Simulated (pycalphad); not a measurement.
Computed with pycalphad from the COST 507 light-alloy database (1999), at 1 atm. The database dates from 1999; later assessments differ in places, in temperatures and in the compounds included. Amounts are mole fractions of atoms.

Task: Give the equilibrium state of Mo-6.341Ti (wt.%) at 2800 K.

Result: 
```
T = 2800.00 K, P = 101325 Pa, N = 1 mol of atoms
G = -195741 J/mol, H = 111033 J/mol, S = 109.56 J/(mol K)  (SER reference)
chemical potentials (J/mol): Mo -186755, Ti -261949
phase             fraction      x(Mo)      x(Ti)
LIQUID              0.7380     0.8682     0.1318
BCC_A2              0.2620     0.9151     0.0849
```

BCC_A2 is bcc.
